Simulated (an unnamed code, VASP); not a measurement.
# InS3I: VASP beside the unnamed code

Aim: how closely do two programs agree when they are given the same cell, functional and k mesh? The two relaxations start from unlike cells of this crystal (the structure described is the unnamed code's start), so only their ends are compared.

Calculated with the unnamed code; plane waves, with VASP 6.6.1 beside it; revPBE.

The structure was built from a prototype and need not be the compound's stable phase.

## 1. The structure

Symmetry: R3m, No. 160, trigonal system. Conventional cell: a = 7.643 Å, b = 7.643 Å, c = 9.662 Å, α = 90.00°, β = 90.00°, γ = 120.00°. Nearest to I lie 3 S at 2.21 Å. In has 3 S at 3.57 Å nearest. Nearest to S lie 1 I at 2.21 Å. As first built, before any earlier steps moved the atoms or strained the cell (in the runner's words): all O replaced by S and Tl replaced by In in the R3m structure of TlIO3. Farther neighbours and most contacts between anions are not listed.

## 2. The unnamed code: relaxation of cell and atoms, revPBE

The unnamed code runs on its default PAW (the set named soft_2) files.

The relaxed volume is the usual yardstick between codes: in a stiff, nearly cubic crystal its relative difference is about their pressure difference at one cell divided by the bulk modulus.

input.yaml reads:

```yaml
crystal:
  lattice:
    - [3.82147996, 2.20633249, 3.22067733]
    - [-3.82147996, 2.20633249, 3.22067733]
    - [0.0, -4.41266497, 3.22067733]
  atoms:
    - { symbol: I, position: [0.50186733, 0.50186733, 0.50186733] }
    - { symbol: In, position: [0.00875085, 0.00875085, 0.00875085] }
    - { symbol: S, position: [0.46189709, 0.46189709, 0.90328765] }
    - { symbol: S, position: [0.46189709, 0.90328765, 0.46189709] }
    - { symbol: S, position: [0.90328765, 0.46189709, 0.46189709] }
kpoints:
  mp_grid: { grid: [4, 4, 4] }
scf:
  occupations: { method: fermi_dirac, width: 0.05 }
hamiltonian:
  xc: revpbe
output:
  forces: true
  stress: true
  write_density: true
  write_potential: true
  elf: true
  volumetric_format: npy
relax:
  f_tol: 0.02
  max_steps: 50
  cell: {}
```

Run with:

```sh
$ dft run input.yaml --threads 1 --pin off --max-ram 4096MiB --backend cpu --events-out ev --progress --plain --runs-dir out
```

Numbers of over 12 decimals in the logs are rounded to 6 here.

The program printed:

```text
Engine: dft, aarch64-unknown-linux-gnu
Pseudopotentials: kind: paw
Pseudopotential: I, paw, valence charge 17, recommended cutoff 420 eV (normal), I.paw
Pseudopotential: In, paw, valence charge 13, recommended cutoff 420 eV (normal), In.paw
Pseudopotential: S, paw, valence charge 6, recommended cutoff 420 eV (normal), S.paw
Functional definition: revPBE
  parameter kappa = 1.245
  parameter beta = 0.066725
  exchange = pbe_x(kappa = kappa, mu = beta*pi^2/3)
  correlation = pbe_c(beta = beta)
Crystal: 5 atoms, lattice volume = 162.930 Å³
Basis set: ecut = 420 eV, 3185 PW (Γ), exchange–correlation on 80×80×80 points (8 copies of the dense FFT grid, shifted against one another)
Bands: 29, of which v1, the nominal top of the filled ones, is band 24 counted from 1 (23 counted from 0)
Symmetry: 6 space group operations
Space group: R3m (ITA 160), of the structure as read, at distance tolerance 5.5e-5 Å
k-points: 13 of 64 (time reversal used)
Non-local potential: I, projectors of the file, l = 0: 2, l = 1: 2, l = 2: 2, l = 3: 2
Non-local potential: In, projectors of the file, l = 0: 2, l = 1: 2, l = 2: 2, l = 3: 2
Non-local potential: S, projectors of the file, l = 0: 2, l = 1: 2, l = 2: 2
PAW form: soft (Blöchl's): semilocal exchange-correlation on the pseudo side does not see the compensation charge
PAW frozen core: I, regenerated for the run's functional, and the local potential with it (the file was generated under x = pbe(κ = 0.804, μ = 0.219515), c = pbe(β = 0.066725))
PAW frozen core: In, regenerated for the run's functional, and the local potential with it (the file was generated under x = pbe(κ = 0.804, μ = 0.219515), c = pbe(β = 0.066725))
PAW frozen core: S, regenerated for the run's functional, and the local potential with it (the file was generated under x = pbe(κ = 0.804, μ = 0.219515), c = pbe(β = 0.066725))
PAW one-centre angular grid: I, 590 points (default); XC on 64 Gauss nodes
PAW one-centre angular grid: In, 590 points (default); XC on 64 Gauss nodes
PAW one-centre angular grid: S, 110 points (default); XC on 64 Gauss nodes
Initial density: superposition of atomic densities (neutral atoms: chi_scale 0, normalization atom), corrected by the library's trained network
Initial wavefunctions: pseudopotential atomic-orbital guess
Functional: x = revpbe(κ = 1.245, μ = 0.219515), c = pbe(β = 0.066725)
SCF iter   1: F=—  HF=-15833.800822 eV  |F-HF|=—  |Δ(HF+E_count)|=         —  Δρ=2.62e-3  dr2=1.33e-2  ethr=1.77e-3  ⟨swp⟩=8.5  Hψ=2204  notcnv=0
preconditioner: auto → Resta (q_TF=auto, 2.226 Å⁻¹)  ε∞=3.7  [insulator: Δε(μ)=1.254 eV  Ē_g=10.828 eV  σ=0.050 eV  W_gap=1.00  n_scr=26 (ndim 8)  ℏωp=17.9 eV  f_vac=0.037  D(μ)=0.00/eV (n_scr^D=0)  ε∞_Penn≈3.7]
SCF iter   2: F=—  HF=-15833.798806 eV  |F-HF|=—  |Δ(HF+E_count)|=   2.02e-3  Δρ=1.40e-3  dr2=3.91e-3  ethr=2.77e-5  ⟨swp⟩=2.1  Hψ=662  notcnv=0
SCF iter   3: F=—  HF=-15833.799841 eV  |F-HF|=—  |Δ(HF+E_count)|=   1.04e-3  Δρ=3.54e-4  dr2=2.58e-4  ethr=8.14e-6  ⟨swp⟩=2.3  Hψ=640  notcnv=0
SCF iter   4: F=—  HF=-15833.799985 eV  |F-HF|=—  |Δ(HF+E_count)|=   1.44e-4  Δρ=1.31e-4  dr2=3.84e-5  ethr=5.37e-7  ⟨swp⟩=2.0  Hψ=672  notcnv=0
SCF iter   5: F=—  HF=-15833.799911 eV  |F-HF|=—  |Δ(HF+E_count)|=   7.38e-5  Δρ=4.24e-5  dr2=5.11e-6  ethr=7.99e-8  ⟨swp⟩=2.0  Hψ=515  notcnv=0  defer=1
SCF iter   6: F=—  HF=-15833.799924 eV  |F-HF|=—  |Δ(HF+E_count)|=   1.26e-5  Δρ=1.50e-5  dr2=6.40e-7  ethr=1.06e-8  ⟨swp⟩=2.6  Hψ=630  notcnv=0  defer=1
SCF iter   7: F=-15833.799926 eV  HF=-15833.799926 eV  |F-HF|=1.88e-7  |Δ(HF+E_count)|=   1.97e-6  Δρ=4.77e-6  dr2=4.94e-8  ethr=2.08e-10  ⟨swp⟩=10.0  Hψ=2836  notcnv=0
SCF 1 converged in 7 iterations: F = -15833.799926 eV  dr2 = 4.94e-8
  greatest PAW one-centre occupation: 0.999 electrons in one spin orbital (limit 2), on the I atom at site 0 (counted from 0), in its partial waves of l = 2
relax step   1: F+E_penalty+E_count = -15833.79992603 eV  Δ(F+E_penalty+E_count) = +0.000e0 eV  max|allowed force component| = 2.509e0 eV/Å  Δτ_max = 0.0000 Å  P = +5.730 GPa  Ω = 162.930 Å³  (7 SCF iters, dr2 threshold 1.00e-7 eV, accepted)
[...]
relax step  11: F+E_penalty+E_count = -15834.76715894 eV  Δ(F+E_penalty+E_count) = -3.821e-4 eV  max|allowed force component| = 3.740e-2 eV/Å  Δτ_max = 0.0218 Å  P = -0.037 GPa  Ω = 187.327 Å³  energy of the carried Pulay correction = -8.841e-4 eV  (7 SCF iters, dr2 threshold 7.53e-9 eV, accepted)
[...]
relax step  12: F+E_penalty+E_count = -15834.76729078 eV  Δ(F+E_penalty+E_count) = -1.318e-4 eV  max|allowed force component| = 2.712e-3 eV/Å  Δτ_max = 0.0191 Å  P = +0.009 GPa  Ω = 189.155 Å³  energy of the carried Pulay correction = -1.040e-3 eV  (6 SCF iters, dr2 threshold 8.74e-8 eV, accepted)
[...]
relax step  13: F+E_penalty+E_count = -15834.76819722 eV  Δ(F+E_penalty+E_count) = -9.064e-4 eV  max|allowed force component| = 2.601e-3 eV/Å  Δτ_max = 0.0000 Å  P = +0.007 GPa  Ω = 189.155 Å³  stress off target by 7.87e-3 GPa  SCF on the basis re-selected at this cell (its energy is not comparable with the rows above)  (9 SCF iters)
basis re-selected at this cell: Δ(F+E_penalty+E_count) = -9.064e-4 eV, ΔP = -0.003 GPa vs the last step (what re-selecting the basis moved, of the pressure what is left beyond the Pulay correction that the steps carried, after the strain that the cell walked since its last selection, with what the two solves' SCF thresholds leave and, on support functions, any second-order correction that the steps lacked; it is no m [...]
SCF converged after 9 iterations
Free energy (F): -15834.768197 eV
Harris-Foulkes:  -15834.768197 eV  (|F-HF|=1.09e-11)
Internal energy: -15834.768137 eV  (E = F + TS)
E sigma→0 (E₀):  -15834.768167 eV
Entropy (-TS):   -0.000060 eV (-0.012 meV/atom)
Fermi energy:    2.819743 eV
--- Per-component energies (eV) ---
  E_band       = -633.994428
  E_kinetic    = 740.566499
  E_local      = -4748.790519  (includes V_loc(G=0)·N_el)
  E_nonlocal   = 358.438406
  E_hartree    = 2110.085629
  E_xc         = -632.560065
  E_vxc        = -484.135961  (∫ρ·V_xc dr)
  E_paw        = -10783.174509  (= ΣΔE_a)
  E_vpaw       = -720.244187  (= ΣTr[D̂ρ^β])
  E_aug_tail   = 0.000017  (compensation charges beyond the density's cutoff)
  E_ewald      = -2879.255622
  E_core_change = -0.077973  (= ΣΔE_core)
  E_smearing   = -0.000060  (= −TS)
  E_closure    = 0.000000  (closes the sum)
  Σ components = -15834.768197   (vs F -15834.768197, Δ=0.00e0)
--- Forces (eV/Å), atoms counted from 1 ---
  atom   1  I      0.00000000    -0.00000000    -0.00253084
  atom   2  In     0.00000000    -0.00000000    -0.00260139
  atom   3  S      0.00000000     0.00186785     0.00171034
  atom   4  S      0.00161761    -0.00093393     0.00171034
  atom   5  S     -0.00161761    -0.00093393     0.00171034
  max |Σ_I F_I| component: 1.22e-6 eV/Å
--- Stress (GPa, compression-positive) ---
        0.007872       0.000000       0.000000
        0.000000       0.007872      -0.000000
        0.000000      -0.000000       0.004259
  P = ⅓ Tr σ = 0.0067 GPa (0.067 kbar)
--- Band table (eV; the first three rows and the last of 13) ---
  k-point 0: bands = [... 20 lower, 1.5020, 1.5020, 1.5443, 2.2908, 3.1634, 5.1576, 5.1576, 6.4819, ... 1 higher]
  k-point 1: bands = [... 20 lower, 1.3386, 1.4417, 2.0226, 2.0891, 3.7251, 4.9102, 5.4682, 6.2247, ... 1 higher]
  k-point 2: bands = [... 20 lower, 1.3041, 1.6596, 1.9683, 2.1374, 4.2107, 4.6222, 5.7742, 5.9882, ... 1 higher]
  k-point 12: bands = [... 20 lower, 1.9420, 1.9420, 1.9949, 2.4244, 3.1818, 4.1901, 4.1901, 6.9038, ... 1 higher]
--- Relaxed structure (11 steps of the walk, 11 accepted, 2 SCFs on fresh bases) ---
  F+E_penalty+E_count = -15834.76819722 eV   max|allowed force component| = 2.601e-3 eV/Å   (the final SCF, on the basis selected at the relaxed cell)
  cell:  # Å, volume = 189.1554 Å³
    - [3.665218, 2.116115, 4.064701]
    - [-3.665218, 2.116115, 4.064701]
    - [0, -4.232229, 4.064701]
  atoms:
    - { symbol: I, position: [0.517062, 0.517062, 0.517062] }
    - { symbol: In, position: [0.060228, 0.060228, 0.060228] }
    - { symbol: S, position: [0.413944, 0.413944, 0.932521] }
    - { symbol: S, position: [0.413944, 0.932521, 0.413944] }
    - { symbol: S, position: [0.932521, 0.413944, 0.413944] }
```

The job ended after 82 s (1 thread of Arm Neoverse V2, shared host).

(Part 1 of 2 ends here.)

[Lines on the potential files, build, host, timing and source positions are cut from VASP's logs without a mark.]

[Logs are printed without paths, hosts, clocks, repeated set-up lines and the standing remarks that a program may print on its own settings, such as how far it seeks lower states.]

[Hosts, paths, dates, database ids (printed as entryN), source tags and the programs' standing remarks are cut or masked in the printed files.]

[VASP runs that did not converge can be left out without a line of their own.]
